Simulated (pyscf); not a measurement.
Single points on ωB97X-D3(BJ)/def2-SVP structures (PySCF, gas phase).

Q: What are the homolytic bond dissociation enthalpies (298 K) of `[F][CH]([F])[CH]([F])[F]` at ωB97M-D3(BJ)/def2-TZVP, weakest first?

A: C–C to F–CH•–F + F–CH•–F: 4.03 eV; C–H to F–C•(F)–CH(F)–F + H•: 4.44 eV; C–F to F• + F–CH•–CH(F)–F: 5.11 eV. Ring and multiple bonds, and those that leave no two simple radicals, are not listed. F–CH(F)–CH(F)–F lies 0.27 eV over its isomer F–CH₂–C(F)(F)–F, and others may lie lower still (electronic energy, ωB97M-D3(BJ)). F–CH•–CH(F)–F lies 0.61 eV over its isomer •H₂C–C(F)(F)–F, and others may lie lower still (electronic energy, ωB97M-D3(BJ)). Left out: the spin-orbit lowering of F.
